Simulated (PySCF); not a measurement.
C$_{2}$H$_{2}$ (SMILES [C]=C), singlet, at a GFN2-xTB geometry. Base run: B3LYP/cc-pVDZ, TDDFT (PySCF).

Input for PySCF:
```python
from pyscf import gto, scf, dft, tdscf

mol = gto.Mole()
mol.atom = '''
    C    -0.42041092    0.04841088    0.19204687
    C     0.74034848   -0.08525213   -0.33819676
    H    -0.63315178    0.74070064    0.99469091
    H    -1.28647360   -0.51965318   -0.11779160
'''
mol.basis = 'cc-pvdz'
mol.verbose = 3
mol.build()

mf = dft.RKS(mol)
mf.xc = 'b3lyp'
mf.kernel()
td = mf.TDDFT()
td.nstates = 5
td.kernel()
td.analyze()
```

Variants of this job, named by their change:

```json
[
 {"change": "base", "first excitation (eV)": "3.52", "oscillator strength of the first": "0.000", "second (eV)": "3.84", "core-seconds (rough)": "20"},
 {"change": "functional = bhandhlyp", "first excitation (eV)": "3.46", "oscillator strength of the first": "0.000", "second (eV)": "3.89", "core-seconds (rough)": "20"},
 {"change": "response = Tamm-Dancoff", "first excitation (eV)": "3.53", "oscillator strength of the first": "0.000", "second (eV)": "4.06", "core-seconds (rough)": "10"},
 {"change": "functional = lc_wpbe", "first excitation (eV)": "3.47", "oscillator strength of the first": "0.000", "second (eV)": "3.80", "core-seconds (rough)": "20"},
 {"change": "basis = def2-TZVPD", "first excitation (eV)": "3.50", "oscillator strength of the first": "0.000", "second (eV)": "3.86", "core-seconds (rough)": "100"},
 {"change": "guess vectors = 13 for 5 states", "first excitation (eV)": "3.52", "oscillator strength of the first": "0.000", "second (eV)": "3.84", "core-seconds (rough)": "10"},
 {"change": "functional = m062x", "first excitation (eV)": "3.17", "oscillator strength of the first": "0.000", "second (eV)": "3.22", "core-seconds (rough)": "40"},
 {"change": "basis = 6-31G*", "first excitation (eV)": "3.50", "oscillator strength of the first": "0.000", "second (eV)": "3.81", "core-seconds (rough)": "10"},
 {"change": "states = triplets; response = Tamm-Dancoff", "first excitation (eV)": "1.93", "oscillator strength of the first": "-", "second (eV)": "2.92", "core-seconds (rough)": "9"},
 {"change": "functional = blyp", "first excitation (eV)": "3.57", "oscillator strength of the first": "0.000", "second (eV)": "3.80", "core-seconds (rough)": "9"},
 {"change": "nstates = 2", "first excitation (eV)": "3.52", "oscillator strength of the first": "0.000", "second (eV)": "3.84", "core-seconds (rough)": "10"}
]
```

An iterative solver can miss low states, so a row lists the states that it found.
